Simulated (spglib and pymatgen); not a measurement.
Given:

```cif
data_H4Mg2O10Se2
_chemical_formula_sum 'Mg2 H4 Se2 O10'
_space_group_name_H-M_alt 'P 1'
_space_group_IT_number 1
_cell_length_a 5.41914
_cell_length_b 5.41914
_cell_length_c 7.78276
_cell_angle_alpha 106.641
_cell_angle_beta 106.641
_cell_angle_gamma 98.998
loop_
_space_group_symop_operation_xyz
  'x, y, z'
loop_
_atom_site_label
_atom_site_type_symbol
_atom_site_fract_x
_atom_site_fract_y
_atom_site_fract_z
_atom_site_occupancy
Mg1 Mg 0.50000 0.00000 0.00000 1
Mg2 Mg 0.00000 0.50000 0.50000 1
H1 H 0.03222 0.13298 0.20412 1
H2 H 0.96778 0.86702 0.79588 1
H3 H 0.86702 0.96778 0.29588 1
H4 H 0.13298 0.03222 0.70412 1
Se1 Se 0.58457 0.41543 0.75000 1
Se2 Se 0.41543 0.58457 0.25000 1
O1 O 0.71831 0.32009 0.58325 1
O2 O 0.28169 0.67991 0.41675 1
O3 O 0.67991 0.28169 0.91675 1
O4 O 0.32009 0.71831 0.08325 1
O5 O 0.68445 0.75005 0.84912 1
O6 O 0.31555 0.24995 0.15088 1
O7 O 0.24995 0.31555 0.65088 1
O8 O 0.75005 0.68445 0.34912 1
O9 O 0.12277 0.87723 0.75000 1
O10 O 0.87723 0.12277 0.25000 1
```

### Question
Find the space group, the conventional cell and the occupied Wyckoff positions.

### Answer
Monoclinic, point group 2/m, Pearson symbol mS36; the primitive cell holds 18 atoms. Sites, in one of the equivalent choices of origin:

Space group C2/c (No. 15); a = 7.039 Å, b = 8.241 Å, c = 7.783 Å, α = 90.00°, β = 116.16°, γ = 90.00°

```csv
atom,site,symmetry,x,y,z
Mg,4d,-1,0.2500,0.2500,0.5000
H,8f,1,0.0826,0.0504,0.2041
Se,4e,2,0.0000,0.5846,0.2500
O,8f,1,0.0192,0.6991,0.0833
O,8f,1,0.2828,0.0328,0.6509
O,4e,2,0.0000,0.1228,0.2500
```

Coordinates from mp-23966 of the Materials Project (computed, not measured). (spglib and pymatgen; tolerance 0.01 Å.)
